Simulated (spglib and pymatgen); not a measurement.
**GdCo9Si4: one structure**

The cell below is in an arbitrary setting: basis, origin, orientation and order of atoms are not standard.

```cif
data_Co18Gd2Si8
_chemical_formula_sum 'Co18 Gd2 Si8'
_space_group_name_H-M_alt 'P 1'
_space_group_IT_number 1
_cell_length_a 7.71037
_cell_length_b 7.90500
_cell_length_c 10.90411
_cell_angle_alpha 90.000
_cell_angle_beta 45.000
_cell_angle_gamma 119.189
loop_
_space_group_symop_operation_xyz
  'x, y, z'
loop_
_atom_site_label
_atom_site_type_symbol
_atom_site_fract_x
_atom_site_fract_y
_atom_site_fract_z
_atom_site_occupancy
Co1 Co 0.51971 0.05188 0.22367 1
Co2 Co 0.76841 0.41308 0.98402 1
Co3 Co 0.90821 0.41308 0.34422 1
Co4 Co 0.77761 0.05188 0.72367 1
Co5 Co 0.36941 0.41308 0.11362 1
Co6 Co 0.75791 0.77428 0.60457 1
Co7 Co 0.50921 0.41308 0.84422 1
Co8 Co 0.50921 0.41308 0.61362 1
Co9 Co 0.90821 0.41308 0.71462 1
Co10 Co 0.24211 0.77428 0.86247 1
Co11 Co 0.13881 0.41308 0.91412 1
Co12 Co 0.03551 0.05188 0.96577 1
Co13 Co 0.50001 0.77428 0.10457 1
Co14 Co 0.50001 0.77428 0.36247 1
Co15 Co 0.77761 0.05188 0.46577 1
Co16 Co 0.13881 0.41308 0.41412 1
Co17 Co 0.36941 0.41308 0.48402 1
Co18 Co 0.76841 0.41308 0.21462 1
Gd1 Gd 0.13881 0.91308 0.16412 1
Gd2 Gd 0.13881 0.91308 0.66412 1
Si1 Si 0.04381 0.65688 0.46162 1
Si2 Si 0.38261 0.65688 0.96162 1
Si3 Si 0.89501 0.16928 0.20542 1
Si4 Si 0.23381 0.16928 0.36662 1
Si5 Si 0.89501 0.16928 0.86662 1
Si6 Si 0.72141 0.65688 0.12282 1
Si7 Si 0.55621 0.16928 0.70542 1
Si8 Si 0.38261 0.65688 0.62282 1
```

Problem. Reduce this cell to its standard setting and name the space group.

Solution. Tetragonal, point group 4/mmm, Pearson symbol tI56; the primitive cell holds 28 atoms. Sites, in one of the equivalent choices of origin:

Space group I4/mcm (No. 140); a = b = 7.7104 Å, c = 11.4480 Å, α = β = γ = 90.00°

```
atom  site  symmetry       x       y       z
----  ----  --------  ------  ------  ------
Gd      4a       422  0.0000  0.0000  0.2500
Co     16k       m..  0.1995  0.0699  0.0000
Co     16l       ..m  0.3711  0.1289  0.1806
Co      4d      m.mm  0.0000  0.5000  0.0000
Si     16l       ..m  0.1694  0.3306  0.1219
```

The structure is the DFT-relaxed one (GGA, GGA+U or r2SCAN) of Materials Project entry mp-1193590. Worked out with spglib and pymatgen to 0.01 Å.
